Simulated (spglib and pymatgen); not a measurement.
Space group Fm-3m (No. 225); a = 9.071 Å, b = 9.071 Å, c = 9.071 Å, α = 90.00°, β = 90.00°, γ = 90.00°

```
atom  site  symmetry       x       y       z
----  ----  --------  ------  ------  ------
Tl      8c      -43m  0.2500  0.2500  0.2500
In      4a      m-3m  0.0000  0.0000  0.0000
Ga      4b      m-3m  0.5000  0.5000  0.5000
F      24e      4m.m  0.0000  0.0000  0.2866
```

Decompose the zone-centre vibrations into irreducible representations and say which are IR or Raman active.

Point group m-3m, 10 atoms in the primitive cell, 30 modes. Γ = A1g + Eg + T1g + 2T2g + 5T1u + T2u. Acoustic: T1u. IR active: 4T1u. Raman active: A1g + Eg + 2T2g. Silent: T1g + T2u. (Labels as in phonopy's character tables, standard setting.)

Coordinates from mp-989555 of the Materials Project (computed, not measured). By spglib and pymatgen, symprec 0.01 Å.
